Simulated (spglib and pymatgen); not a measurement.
Ni$_{6}$Ge$_{2}$P in P-62m

Space group P-62m (No. 189); a = 6.073 Å, b = 6.073 Å, c = 3.232 Å, α = 90.00°, β = 90.00°, γ = 120.00°

```
atom  site  symmetry       x       y       z
----  ----  --------  ------  ------  ------
Ni      3f       m2m  0.2507  0.2507  0.0000
Ni      3g       m2m  0.6158  0.6158  0.5000
Ge      2c      -6..  0.3333  0.6667  0.0000
P       1b      -62m  0.0000  0.0000  0.5000
```

All Ni atoms are moved by 0.15 Å along [110], the rest is kept.

Question: Give the symmetry of the changed crystal and its independent sites.

Answer: Orthorhombic, point group mm2 (order 4, from 12), Pearson symbol oS18. Geometry alone; nothing is said of energy. Sites in one of the equivalent settings:

Space group Amm2 (No. 38); a = 3.232 Å, b = 10.518 Å, c = 6.073 Å, α = β = γ = 90.00°

| atom | site | symmetry | x | y | z |
|---|---|---|---|---|---|
| Ni | 4d | m.. | 0.0000 | 0.3747 | 0.3994 |
| Ni | 2a | mm2 | 0.0000 | 0.0000 | 0.2754 |
| Ni | 4e | m.. | 0.5000 | 0.1921 | 0.2168 |
| Ni | 2b | mm2 | 0.5000 | 0.5000 | 0.1405 |
| Ge | 4d | m.. | 0.0000 | 0.3333 | 0.0000 |
| P | 2b | mm2 | 0.5000 | 0.5000 | 0.5000 |

Coordinates from mp-1219800 of the Materials Project (computed, not measured). By spglib and pymatgen, symprec 0.01 Å.
